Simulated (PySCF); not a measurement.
Gas-phase reaction: 2 ZrCl4.H2O + H2O2 ⇌ 2 ZrCl2(OH)2 + 2 HCl + 2 Cl

Method: PySCF energies plus ideal-gas RRHO corrections (1 bar). † marks an energy on the PBE0/def2-TZVP geometry and frequencies; other levels use their own. Open shells (unrestricted): Cl (multiplicity 2); the rest are closed-shell singlets. Spin-orbit splitting is ignored; it lowers the true energy and changes the entropy of Cl. B3LYP is the form with VWN-RPA correlation. Zr: scalar-relativistic def2 core potential, no spin-orbit coupling. Adducts (ZrCl4.H2O) have no counterpoise correction, and HF, PBE, BLYP, B3LYP and PBE0 lack dispersion. ZrCl4.H2O, ZrCl2(OH)2: computed as isolated molecules; such fragments, hydroxides, amides, oligomers or adducts are transient or little studied in the gas.

r2SCAN/def2-TZVP† gives ΔH°(298 K) = 287 kJ.

Problem. What do B3LYP/def2-TZVP†, PBE0/def2-TZVP, BLYP/def2-TZVP† give?

Solution. B3LYP/def2-TZVP†: 212 kJ; PBE0/def2-TZVP: 268 kJ; BLYP/def2-TZVP†: 205 kJ. For scale, ΔH°(298 K) is 287 kJ at this level, 277 kJ at ωB97M-V/def2-TZVP†, and runs from 58 to 637 kJ over the 17 levels computed.
